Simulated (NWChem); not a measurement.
|  | SMILES | formula | geometry optimised at |
|---|---|---|---|
| A | F[Si@@H]1COC=N1 | C2H4FNOSi | PBE0/def2-SVP |
| B | CN[SiH2]N | CH8N2Si | PBE-D3(BJ)/def2-SVP |
| C | [NH2][Ga]([NH2])[OH] | GaN2H5O | PBE-D3(BJ)/def2-SVP |
| D | C[SiH2]OC=O | C2H6O2Si | B3LYP/6-31G* (spherical d) |

**Question.** Rank by dipole moment, lowest first, as NWChem gives it at PBE0/3-21G. Flexible species stand in one conformer each, which need not be the lowest.

**Answer.** B (0.89 D), D (2.22 D), A (2.65 D), C (3.01 D)
